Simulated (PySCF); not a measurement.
Gas-phase reaction: 2 BBr3 → 3 Br2 + 2 B

Method: PySCF energies (xtb for GFN2) plus ideal-gas RRHO corrections (1 bar). † marks an energy on the PBE0/def2-TZVP geometry and frequencies; other levels use their own. MP2 freezes the core. 6-31G* has spherical d functions here. Open shells (unrestricted): B (multiplicity 2, electronic degeneracy 6); the rest are closed-shell singlets. GFN2 has no spin-polarisation term. Spin-orbit splitting is ignored; it lowers the true energy and changes the entropy of B. B3LYP is the form with VWN-RPA correlation. Br: all electrons, no relativistic terms. MP2 isn't extrapolated to the basis-set limit; its ΔH°(298 K) is 1802.7 kJ in def2-SVP and 1767.3 kJ in def2-TZVPP. The harmonic model lacks anharmonicity and excited electronic states, which grow with temperature; levels with a mode under 35 cm⁻¹ are left out.

```json
[
 {"level": "B3LYP/6-31G*", "ΔE electronic, kJ": "1652", "ΔH°(298 K), kJ": "1637", "ΔS°(298 K), J/K": "395", "ΔG°(1000 K), kJ": "1241"},
 {"level": "B3LYP/def2-TZVP†", "ΔE electronic, kJ": "1620", "ΔH°(298 K), kJ": "1605", "ΔS°(298 K), J/K": "394", "ΔG°(1000 K), kJ": "1209"},
 {"level": "BLYP/def2-TZVP†", "ΔE electronic, kJ": "1582", "ΔH°(298 K), kJ": "1567", "ΔS°(298 K), J/K": "394", "ΔG°(1000 K), kJ": "1171"},
 {"level": "GFN2-xTB", "ΔE electronic, kJ": "1880", "ΔH°(298 K), kJ": "1866", "ΔS°(298 K), J/K": "392", "ΔG°(1000 K), kJ": "1474"},
 {"level": "HF/6-31G*", "ΔE electronic, kJ": "1519", "ΔH°(298 K), kJ": "1503", "ΔS°(298 K), J/K": "396", "ΔG°(1000 K), kJ": "1104"},
 {"level": "MP2/def2-TZVPP†", "ΔE electronic, kJ": "1783", "ΔH°(298 K), kJ": "1767", "ΔS°(298 K), J/K": "394", "ΔG°(1000 K), kJ": "1372"},
 {"level": "PBE/def2-SVP", "ΔE electronic, kJ": "1769", "ΔH°(298 K), kJ": "1754", "ΔS°(298 K), J/K": "395", "ΔG°(1000 K), kJ": "1357"},
 {"level": "PBE0/def2-QZVP†", "ΔE electronic, kJ": "1693", "ΔH°(298 K), kJ": "1678", "ΔS°(298 K), J/K": "394", "ΔG°(1000 K), kJ": "1282"},
 {"level": "PBE0/def2-SVP†", "ΔE electronic, kJ": "1784", "ΔH°(298 K), kJ": "1768", "ΔS°(298 K), J/K": "394", "ΔG°(1000 K), kJ": "1373"},
 {"level": "LDA/def2-TZVP†", "ΔE electronic, kJ": "1873", "ΔH°(298 K), kJ": "1858", "ΔS°(298 K), J/K": "394", "ΔG°(1000 K), kJ": "1462"}
]
```
ΔH° is lowest at HF/6-31G* and highest at GFN2-xTB. No reference value is set beside these.
